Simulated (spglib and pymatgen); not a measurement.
Space group P6₃cm (No. 185); a = 5.9622 Å, b = 5.9622 Å, c = 11.5816 Å, α = 90.00°, β = 90.00°, γ = 120.00°

| atom | site | symmetry | x | y | z |
|---|---|---|---|---|---|
| Lu | 2a | 3.m | 0.0000 | 0.0000 | 0.2236 |
| Lu | 4b | 3.. | 0.3333 | 0.6667 | 0.2677 |
| Fe | 6c | ..m | 0.3337 | 0.3337 | 0.4992 |
| O | 6c | ..m | 0.3036 | 0.3036 | 0.3319 |
| O | 6c | ..m | 0.3636 | 0.3636 | 0.6637 |
| O | 2a | 3.m | 0.0000 | 0.0000 | 0.0259 |
| O | 4b | 3.. | 0.3333 | 0.6667 | 0.4755 |

Task: Generate every atomic position in the conventional cell.

Result: 30 atoms, in fractional coordinates:

```csv
atom,x,y,z
Lu,0.0000,0.0000,0.2236
Lu,0.0000,0.0000,0.7236
Lu,0.3333,0.6667,0.2677
Lu,0.3333,0.6667,0.7677
Lu,0.6667,0.3333,0.2677
Lu,0.6667,0.3333,0.7677
Fe,0.0000,0.3337,0.9992
Fe,0.0000,0.6663,0.4992
Fe,0.3337,0.0000,0.9992
Fe,0.3337,0.3337,0.4992
Fe,0.6663,0.0000,0.4992
Fe,0.6663,0.6663,0.9992
O,0.0000,0.3036,0.8319
O,0.0000,0.6964,0.3319
O,0.3036,0.0000,0.8319
O,0.3036,0.3036,0.3319
O,0.6964,0.0000,0.3319
O,0.6964,0.6964,0.8319
O,0.0000,0.3636,0.1637
O,0.0000,0.6364,0.6637
O,0.3636,0.0000,0.1637
O,0.3636,0.3636,0.6637
O,0.6364,0.0000,0.6637
O,0.6364,0.6364,0.1637
O,0.0000,0.0000,0.0259
O,0.0000,0.0000,0.5259
O,0.3333,0.6667,0.4755
O,0.3333,0.6667,0.9755
O,0.6667,0.3333,0.4755
O,0.6667,0.3333,0.9755
```

The structure is the DFT-relaxed one (GGA, GGA+U or r2SCAN) of Materials Project entry mp-1193395. Worked out with spglib and pymatgen to 0.01 Å.
